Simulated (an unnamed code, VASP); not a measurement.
**Al20Rh7: VASP beside the unnamed code**

Aim: how closely do two programs agree when they are given the same cell, functional and k mesh? The cell is taken from a series of runs on this material, whose earlier steps may have relaxed, scaled, displaced or heated it; both programs get it as it stands.

Program: the unnamed code. Level of theory: plane waves, with VASP 6.6.1 beside it; PBE. Results are calculated unless marked as measured.

### Step 1. The starting structure

The cell holds 27 atoms: 20 Al and 7 Rh. Cell: a = 8.463 Å, b = 8.463 Å, c = 8.463 Å, α = 60.0°, β = 60.0°, γ = 60.0°. It derives from Al and Rh. As first built, before any earlier steps moved the atoms or strained the cell (in the runner's words): kind random alloy; site Al; solute Rh; x 0.2593; order random; lattice volume linear between typed atomic volumes.

Structure file:

```xyz
27
Lattice="0.0000 5.9843 5.9843 5.9843 0.0000 5.9843 5.9843 5.9843 0.0000" Properties=species:S:1:pos:R:3 pbc="T T T"
Al    5.9641    0.0943    5.9507
Al    7.6937    2.4150    6.2836
Al    4.0394    9.9942    5.9753
Al    7.8633    6.0609    1.9779
Al    5.9485    9.7760    8.0573
Al    4.2277    6.4030    9.7089
Al    7.9565    4.0100    3.9618
Al    4.1571    5.9237    2.1219
Al    1.8925    2.0061    3.8154
Al    4.1098    3.7839    3.9648
Al    9.9335    7.9466    6.0504
Al    7.6743    5.5941    6.1453
Al    6.0753    4.0459    9.7276
Al    7.9750    6.0428    9.9976
Al    4.1775    7.9186    3.9381
Al    7.8606    9.9560    6.0317
Al    4.0470    5.9777    5.9627
Al    6.0076    7.8243    6.0055
Al    4.0436    4.0186    7.9759
Al    7.9065    7.8518    8.0233
Rh    3.9243    7.9534    7.6270
Rh    6.2906    7.9933   10.0526
Rh   11.8107    7.9027    7.9505
Rh    2.2259    4.1473    2.2801
Rh    6.2143    5.9575    4.0068
Rh    5.5515    3.9747    5.9809
Rh    6.0064    6.0048    7.9876
```

### Step 2. VASP: single point, PBE

A single point takes one fixed geometry, so differences don't come from the geometry; what else differs is listed under the comparison.

Lines of VASP's logs that name or quote its potential files are left out.

Contents of INCAR:

```
SYSTEM = Al20Rh7
PREC = Accurate
ENCUT = 400
EDIFF = 1E-06
NELM = 120
ISMEAR = -1
SIGMA = 0.08
LREAL = .FALSE.
ALGO = Normal
GGA = PE
NBANDS = 104
LASPH = .TRUE.
LORBIT = 11
LWAVE = .FALSE.
LCHARG = .FALSE.
ISIF = 2
GGA_COMPAT = .FALSE.
KPAR = 4
```

Contents of POSCAR:

```
Al20Rh7
1.0
    0.0000000000      5.9843316114      5.9843316114
    5.9843316114      0.0000000000      5.9843316114
    5.9843316114      5.9843316114      0.0000000000
Al Rh
20 7
Direct
    0.0067601612      0.9876204442      0.0089925083
    0.0839653710      0.9660516026      0.3195896245
    0.9967764207      0.0017155193      0.6732805978
    0.0146694342      0.3158516425      0.9981221734
    0.9929922184      0.3534092065      0.6406108224
    0.9929446047      0.6294424525      0.0770148149
    0.0012841772      0.6607524006      0.6687953336
    0.3248818863      0.0296900019      0.6649819767
    0.3282829305      0.3092897898      0.0069457286
    0.3040379006      0.3584920818      0.3282623017
    0.3395157220      0.6715219665      0.9883908149
    0.3396420614      0.6872608542      0.5951444677
    0.6431998443      0.9823109724      0.0328820085
    0.6738755058      0.9967544103      0.3358895013
    0.6416096371      0.0164554039      0.6816122543
    0.6790285572      0.3288808382      0.9846506193
    0.6595062881      0.3368809212      0.3393921598
    0.6535535468      0.3499803719      0.6539136692
    0.6643016036      0.6684946747      0.0072109962
    0.6657878055      0.6749248083      0.6462701030
    0.9738940399      0.3006059398      0.3551490498
    0.9821725256      0.6976503958      0.3535244216
    0.3377563747      0.9907920877      0.9828116886
    0.3510353394      0.0299707045      0.3419839228
    0.3133167768      0.3562302292      0.6821942455
    0.3679701481      0.6314576553      0.2962077835
    0.6672391190      0.6675126243      0.3361764121
```

Contents of KPOINTS:

```
Automatic mesh
0
Gamma
4 4 4
0 0 0
```

Potentials, in the order of the species: Al and Rh_pv (PBE family, release 64).

On the command line:

```console
mpirun -np 4 vasp_std
```

Numbers of over 12 decimals in the logs are rounded to 6 here.

What it wrote:

```text
[banner, memory and clock lines left out]
running    4 mpi-ranks, on    1 nodes
 distrk:  each k-point on    1 cores,    4 groups
 distr:  one band on    1 cores,    1 groups

 POSCAR found type information on POSCAR AlRh
 POSCAR found :  2 types and      27 ions
|                                                                             |
|               ----> ADVICE to this user running VASP <----                  |
|                                                                             |
|     You have a (more or less) 'large supercell' and for larger cells it     |
|     might be more efficient to use real-space projection operators.         |
|     Therefore, try LREAL= Auto in the INCAR file.                           |
|     Mind: For very accurate calculation, you might also keep the            |
|     reciprocal projection scheme (i.e. LREAL=.FALSE.).                      |
|                                                                             |

 LDA part: xc-table for (Slater+PW92), standard interpolation
 POSCAR, INCAR and KPOINTS ok, starting setup
 FFT: planning ... GRIDC
 FFT: planning ... GRID_SOFT
 FFT: planning ... GRID
 WAVECAR not read
 entering main loop
       N       E                     dE             d eps       ncg     rms          rms(c)
DAV:   1     0.991376983516E+03    0.99138E+03   -0.74176E+04  8952   0.119E+03
DAV:   2    -0.774054010046E+02   -0.10688E+04   -0.10126E+04  8520   0.317E+02
DAV:   3    -0.140595391793E+03   -0.63190E+02   -0.61076E+02  8976   0.709E+01
DAV:   4    -0.142104059775E+03   -0.15087E+01   -0.14984E+01  8680   0.106E+01
DAV:   5    -0.142134813472E+03   -0.30754E-01   -0.30723E-01  9016   0.161E+00    0.222E+01
DAV:   6    -0.140572799170E+03    0.15620E+01   -0.28344E+01  8592   0.215E+01    0.969E+00
DAV:   7    -0.138752823690E+03    0.18200E+01   -0.11098E+01  8568   0.148E+01    0.657E+00
DAV:   8    -0.138426369172E+03    0.32645E+00   -0.11748E+00  8384   0.545E+00    0.249E+00
DAV:   9    -0.138368075050E+03    0.58294E-01   -0.29064E-01  8704   0.342E+00    0.121E+00
DAV:  10    -0.138351601895E+03    0.16473E-01   -0.72281E-02  8576   0.150E+00    0.487E-01
DAV:  11    -0.138350261126E+03    0.13408E-02   -0.13801E-02  8640   0.751E-01    0.349E-01
DAV:  12    -0.138349272125E+03    0.98900E-03   -0.64539E-03  8640   0.506E-01    0.155E-01
DAV:  13    -0.138349118920E+03    0.15321E-03   -0.10401E-03  8496   0.177E-01    0.745E-02
DAV:  14    -0.138349098032E+03    0.20888E-04   -0.25574E-04  8736   0.103E-01    0.446E-02
DAV:  15    -0.138349082021E+03    0.16010E-04   -0.78542E-05  8856   0.693E-02    0.191E-02
DAV:  16    -0.138349080334E+03    0.16869E-05   -0.14296E-05  8376   0.197E-02    0.587E-03
DAV:  17    -0.138349079457E+03    0.87723E-06   -0.21708E-06  5120   0.109E-02
   1 F= -.13834908E+03 E0= -.13825411E+03  d E =-.189946E+00
```

OUTCAR, selected parts (step 2):

```text
ion  position               nearest neighbor table
   1  0.007  0.988  0.009-  22 2.70  23 2.71  11 2.75   4 2.77  14 2.79   8 2.82   3 2.83  16 2.84
                             6 2.84   2 2.91  13 3.00   5 3.11
   2  0.084  0.966  0.320-  23 2.55  21 2.63  22 2.65  26 2.67  24 2.68   7 2.83   3 2.84   4 2.88
                             1 2.91  12 3.18  14 3.28
   3  0.997  0.002  0.673-  21 2.63   1 2.83   5 2.83  12 2.84   2 2.84   8 2.87   7 2.89  15 2.91
                            24 2.92  18 2.93  13 3.02   6 3.29
   4  0.015  0.316  0.998-  25 2.62   9 2.66  23 2.75   1 2.77  21 2.81  16 2.84   7 2.85   2 2.88
                             6 2.95  17 2.95   5 2.97  19 2.98
   5  0.993  0.353  0.641-  10 2.64  22 2.70  20 2.75  21 2.76   7 2.77   8 2.79  16 2.79  18 2.83
                             3 2.83  25 2.92   4 2.97   1 3.11
   6  0.993  0.629  0.077-  27 2.51  21 2.61  22 2.63  11 2.81   9 2.83   1 2.84   4 2.95  19 2.95
                            13 2.99   3 3.29   7 3.30
   7  0.001  0.661  0.669-  22 2.61  25 2.61  12 2.71   5 2.77   2 2.83   4 2.85  19 2.86  20 2.88
                             3 2.89  15 3.03  26 3.14   6 3.30
   8  0.325  0.030  0.665-  23 2.59  24 2.63  15 2.70   5 2.79  25 2.79   1 2.82  10 2.82   3 2.87
                            14 2.88  11 2.89  20 2.95  12 3.17
   9  0.328  0.309  0.007-  25 2.63  24 2.66   4 2.66  13 2.72  23 2.76   6 2.83  10 2.85  18 2.88
                            16 2.96  21 2.97  11 3.04  12 3.35
  10  0.304  0.358  0.328-  26 2.49  24 2.55   5 2.64  11 2.77  22 2.81   8 2.82   9 2.85  21 2.95
                            17 2.97  25 3.03  16 3.05  14 3.10
  11  0.340  0.672  0.988-  26 2.57  23 2.67   1 2.75  10 2.77   6 2.81  19 2.82  20 2.83  16 2.89
                             8 2.89   9 3.04  22 3.07  12 3.26
  12  0.340  0.687  0.595-  27 2.52  25 2.61  24 2.62  26 2.68   7 2.71  18 2.79   3 2.84  20 2.95
                             8 3.17   2 3.18  11 3.26   9 3.35
  13  0.643  0.982  0.033-  24 2.59  27 2.62  19 2.68   9 2.72  14 2.77  23 2.78  15 2.85  16 2.90
                             6 2.99   1 3.00   3 3.02  18 3.16
  14  0.674  0.997  0.336-  22 2.58  24 2.58  20 2.68  13 2.77   1 2.79  27 2.81  17 2.83   8 2.88
                            15 2.88  16 2.89  10 3.10   2 3.28
  15  0.642  0.016  0.682-  23 2.57   8 2.70  18 2.76  17 2.81  25 2.83  13 2.85  19 2.86  14 2.88
                             3 2.91  20 2.95   7 3.03
  16  0.679  0.329  0.985-   5 2.79  18 2.82   1 2.84   4 2.84  11 2.89  14 2.89  20 2.90  13 2.90
                            19 2.91  17 2.96   9 2.96  10 3.05
  17  0.660  0.337  0.339-  26 2.51  21 2.59  18 2.69  15 2.81  19 2.81  27 2.82  14 2.83  25 2.92
                             4 2.95  16 2.96  10 2.97
  18  0.654  0.350  0.654-  21 2.64  27 2.69  17 2.69  25 2.74  15 2.76  20 2.77  12 2.79  16 2.82
                             5 2.83   9 2.88   3 2.93  13 3.16
  19  0.664  0.668  0.007-  26 2.50  13 2.68  23 2.75  27 2.79  17 2.81  11 2.82  15 2.86   7 2.86
                            16 2.91   6 2.95   4 2.98  20 3.02
  20  0.666  0.675  0.646-  22 2.60  27 2.65  14 2.68   5 2.75  18 2.77  11 2.83   7 2.88  16 2.90
                            12 2.95  15 2.95   8 2.95  19 3.02
  21  0.974  0.301  0.355-  17 2.59   6 2.61   3 2.63   2 2.63  18 2.64   5 2.76   4 2.81  24 2.83
                            27 2.87  10 2.95   9 2.97
  22  0.982  0.698  0.354-  14 2.58  20 2.60   7 2.61   6 2.63   2 2.65   5 2.70   1 2.70  10 2.81
                            26 2.84  27 2.88  11 3.07
  23  0.338  0.991  0.983-   2 2.55  15 2.57   8 2.59  11 2.67   1 2.71   4 2.75  19 2.75   9 2.76
                            13 2.78  25 2.85  26 2.86  24 3.28
  24  0.351  0.030  0.342-  10 2.55  14 2.58  13 2.59  12 2.62   8 2.63   9 2.66   2 2.68  21 2.83
                            27 2.90   3 2.92  23 3.28
  25  0.313  0.356  0.682-   7 2.61  12 2.61   4 2.62   9 2.63  18 2.74   8 2.79  15 2.83  23 2.85
                            26 2.88   5 2.92  17 2.92  10 3.03
  26  0.368  0.631  0.296-  10 2.49  19 2.50  17 2.51  11 2.57   2 2.67  12 2.68  22 2.84  23 2.86
                            25 2.88  27 2.89   7 3.14
  27  0.667  0.668  0.336-   6 2.51  12 2.52  13 2.62  20 2.65  18 2.69  19 2.79  14 2.81  17 2.82
                            21 2.87  22 2.88  26 2.89  24 2.90

  LATTYP: Found a face centered cubic cell.
 ALAT       =    11.9686632228

 Subroutine GETGRP returns: Found  1 space group operations
 (whereof  1 operations were pure point group operations)

The static configuration has the point symmetry C_1 .

 Found     36 irreducible k-points:

   k-points           NKPTS =     36   k-points in BZ     NKDIM =     36   number of bands    NBANDS=    104

   dimension x,y,z NGX =    56 NGY =   56 NGZ =   56
   dimension x,y,z NGXF=   112 NGYF=  112 NGZF=  112

   ENCUT  =  400.0 eV  29.40 Ry    5.42 a.u.  13.80 13.80 13.80*2*pi/ulx,y,z

   NELECT =     165.0000    total number of electrons

 k-points in reciprocal lattice and weights: Automatic mesh
   0.00000000  0.00000000  0.00000000       0.016
   0.25000000  0.00000000  0.00000000       0.031
   0.00000000  0.25000000  0.00000000       0.031
   0.00000000  0.00000000  0.25000000       0.031
   0.25000000  0.25000000  0.25000000       0.031
   0.50000000  0.00000000  0.00000000       0.016
   0.00000000  0.50000000  0.00000000       0.016
   0.00000000  0.00000000  0.50000000       0.016
   0.50000000  0.50000000  0.50000000       0.016
[...]
0.25000000 -0.25000000  0.50000000       0.031
   0.50000000  0.25000000 -0.25000000       0.031

 average (electrostatic) potential at core
       1 -71.9418       2 -71.8515       3 -71.9740       4 -71.9102       5 -71.9171
       6 -71.9380       7 -71.8673       8 -71.9004       9 -71.9497      10 -71.8632
      11 -71.8603      12 -71.8730      13 -71.8961      14 -71.7051      15 -71.9989
      16 -72.0545      17 -71.7770      18 -71.8932      19 -71.8301      20 -71.8313
      21 -73.6352      22 -73.6089      23 -73.6412      24 -73.6097      25 -73.6296
      26 -73.4746      27 -73.5986

 E-fermi :   8.5891

 k-point     1 :       0.0000    0.0000    0.0000
  band No.  band energies     occupation
    ...
     78       7.9744      1.99908
     79       8.1667      1.98986
     80       8.2390      1.97514
     81       8.3569      1.89587
     82       8.4551      1.68429
     83       8.6966      0.41371
     84       8.8936      0.04348
     85       9.0762      0.00452
     86       9.3068      0.00025
     87       9.6433      0.00000
    ...

 k-point     2 :       0.2500    0.0000    0.0000
  band No.  band energies     occupation
    ...
     79       8.0652      1.99714
     80       8.1360      1.99308
     81       8.2861      1.95565
     82       8.4945      1.53042
     83       8.5759      1.08190
     84       8.9099      0.03560
     85       9.1077      0.00305
     86       9.2136      0.00081
     87       9.3377      0.00017
     88       9.6168      0.00001
    ...

 k-point     3 :       0.0000    0.2500    0.0000
  band No.  band energies     occupation
    ...
     79       8.1245      1.99401
     80       8.2827      1.95745
     81       8.3922      1.84263
     82       8.4544      1.68673
     83       8.6200      0.80902
     84       8.9146      0.03361
     85       9.0016      0.01146
     86       9.1568      0.00165
     87       9.3557      0.00014
     88       9.4678      0.00003
    ...

  Total      -13.0442093    -11.2977745    -10.7853292     -5.6275314     -0.3490055      0.4497091
  in kB      -48.7586184    -42.2305305    -40.3150349    -21.0354380     -1.3045657      1.6809908
  external PRESSURE =     -43.7680613 kB  Pullay stress =       0.0000000 kB

  energy-cutoff  :      400.00
  volume of cell :      428.62
      direct lattice vectors                 reciprocal lattice vectors
     0.000000000  5.984331611  5.984331611    -0.083551520  0.083551520  0.083551520
     5.984331611  0.000000000  5.984331611     0.083551520 -0.083551520  0.083551520
     5.984331611  5.984331611  0.000000000     0.083551520  0.083551520 -0.083551520

 POSITION                                       TOTAL-FORCE (eV/Angst)
 -----------------------------------------------------------------------------------
      5.96406      0.09427      5.95070        -0.014017     -0.005211      0.011147
      7.69370      2.41501      6.28365        -0.009875      0.012089      0.005395
      4.03940      9.99418      5.97531        -0.006557     -0.008175     -0.005776
      7.86326      6.06088      1.97795        -0.000165     -0.010663     -0.005809
      5.94855      9.77602      8.05731        -0.003096      0.006114      0.004626
      4.22767      6.40299      9.70890         0.024752     -0.008122     -0.011508
      7.95645      4.00998      3.96185         0.016809      0.007170      0.001728
      4.15715      5.92367      2.12188         0.003428     -0.008934      0.015946
      1.89246      2.00612      3.81545         0.007494     -0.002357      0.005496
      4.10977      3.78389      3.96480        -0.008980      0.004503     -0.002598
      9.93347      7.94663      6.05038        -0.010679      0.006922     -0.010698
      7.67434      5.59407      6.14533        -0.006948      0.003434     -0.000080
      6.07525      4.04590      9.72760         0.000662      0.006677      0.001570
      7.97498      6.04277      9.99760         0.007469     -0.016820      0.011667
      4.17747      7.91860      3.93808         0.007141      0.008707      0.005198
      7.86061      9.95601      6.03166        -0.009524     -0.007421     -0.007898
      4.04704      5.97774      5.96271         0.007165      0.007286     -0.010472
      6.00763      7.82432      6.00548         0.000563      0.006769     -0.002520
      4.04365      4.01855      7.97589        -0.024822      0.014303      0.035415
      7.90647      7.85179      8.02327         0.019233      0.003399     -0.009184
      3.92426      7.95343      7.62703        -0.019438      0.006134      0.008675
      6.29058      7.99325     10.05262        -0.011471     -0.018915      0.005900
     11.81070      7.90272      7.95047         0.024794     -0.005563     -0.025611
      2.22590      4.14726      2.28007        -0.005148     -0.003668     -0.030042
      6.21428      5.95747      4.00679         0.006958      0.017955      0.009097
      5.55146      3.97466      5.98091         0.024176     -0.009992     -0.011887
      6.00641      6.00477      7.98760        -0.019922     -0.005622      0.012224
 -----------------------------------------------------------------------------------
    total drift:                               -0.000510     -0.000031     -0.000237

  FREE ENERGIE OF THE ION-ELECTRON SYSTEM (eV)
  ---------------------------------------------------
  free  energy   TOTEN  =      -138.3490794572 eV

  energy  without entropy=     -138.1591333227  energy(sigma->0) =     -138.25410639

 total charge
# of ion       s       p       d       tot
------------------------------------------
    1        0.413   0.356   0.000   0.769
    2        0.410   0.344   0.000   0.754
    3        0.404   0.347   0.000   0.751
    4        0.409   0.355   0.000   0.763
    5        0.420   0.355   0.000   0.776
    6        0.427   0.334   0.000   0.760
    7        0.407   0.357   0.000   0.764
    8        0.410   0.356   0.000   0.766
    9        0.403   0.351   0.000   0.754
   10        0.408   0.356   0.000   0.764
   11        0.407   0.359   0.000   0.766
   12        0.414   0.346   0.000   0.759
   13        0.416   0.352   0.000   0.768
   14        0.409   0.370   0.000   0.779
   15        0.423   0.341   0.000   0.764
   16        0.417   0.336   0.000   0.754
   17        0.405   0.360   0.000   0.765
   18        0.410   0.361   0.000   0.771
   19        0.411   0.361   0.000   0.771
   20        0.418   0.359   0.000   0.778
   21        0.359   6.249   7.246  13.854
   22        0.365   6.255   7.274  13.894
   23        0.367   6.259   7.280  13.907
   24        0.358   6.258   7.284  13.899
   25        0.356   6.253   7.233  13.842
   26        0.362   6.263   7.306  13.932
   27        0.358   6.266   7.263  13.887
--------------------------------------------------
tot         10.765  50.858  50.887 112.510

[... 3 further parts left out ...]
```

The run ends at a pressure of -4.38 GPa, with forces up to 0.046 eV/Å.

(Continued in part 2 of 2.)

[Lines on the potential files, build, host, timing and source positions are cut from VASP's logs without a mark.]

[Logs are printed without paths, hosts, clocks, repeated set-up lines and the standing remarks that a program may print on its own settings, such as how far it seeks lower states.]

[Hosts, paths, dates, database ids (printed as entryN), source tags and the programs' standing remarks are cut or masked in the printed files.]

[VASP runs that did not converge can be left out without a line of their own.]
